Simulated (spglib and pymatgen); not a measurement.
**Lu₃Ga₅Co in P-62m**

Space group P-62m (No. 189); a = b = 6.7370 Å, c = 4.1071 Å, α = β = 90.00°, γ = 120.00°

```csv
atom,site,symmetry,x,y,z
Lu,3f,m2m,0.0000,0.5965,0.0000
Ga,3g,m2m,0.7670,0.7670,0.5000
Ga,2d,-6..,0.3333,0.6667,0.5000
Co,1a,-62m,0.0000,0.0000,0.0000
```

Describe the stacking of atomic layers parallel to (100) and the surface mesh of an ideal cut.

Surface mesh 4.107 Å × 6.737 Å, angle 90.0°, area 27.67 Å². The stacking repeats (up to a lateral shift) every 5.834 Å. Layers (atoms within 0.1 Å grouped), per mesh:

```tsv
layer	height (Å)	atoms	gap to next (Å)
1	0.00	Ga	0.59
2	0.59	Ga	0.41
3	1.00	Lu	1.13
4	2.12	Lu	0.41
5	2.53	Ga	0.59
6	3.12	Ga	1.36
7	4.48	Co Ga Lu	1.36
```

Coordinates from mp-1206831 of the Materials Project (computed, not measured). (spglib and pymatgen; tolerance 0.01 Å.)
